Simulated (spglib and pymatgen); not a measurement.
```cif
data_Pr3Rb3Se6
_chemical_formula_sum 'Rb3 Pr3 Se6'
_space_group_name_H-M_alt 'R-3m :H'
_space_group_IT_number 166
_space_group_name_Hall '-R 3 2"'
_cell_length_a 4.39999
_cell_length_b 4.39999
_cell_length_c 23.91451
_cell_angle_alpha 90.000
_cell_angle_beta 90.000
_cell_angle_gamma 120.000
loop_
_atom_site_label
_atom_site_type_symbol
_atom_site_symmetry_multiplicity
_atom_site_Wyckoff_symbol
_atom_site_fract_x
_atom_site_fract_y
_atom_site_fract_z
_atom_site_occupancy
Rb1 Rb 3 a 0.00000 0.00000 0.00000 1
Pr1 Pr 3 b 0.00000 0.00000 0.50000 1
Se1 Se 6 c 0.00000 0.00000 0.23442 1
```

**Question.** Treat the ions as point charges Rb +1, Pr +3, Se -2: what are the Madelung potentials and the lattice sum per formula unit?

**Answer.** Ewald energy -70.77 eV per RbPrSe2 (-6829 kJ/mol). Potentials: Rb (3a) -9.48 V, Pr (3b) -21.90 V, Se (6c) 16.59 V (zero of potential: the cell average). This is the point-charge term alone, without repulsion, polarisation or covalency.

Structure: Materials Project mp-10778, relaxed with DFT. By spglib and pymatgen, symprec 0.01 Å.
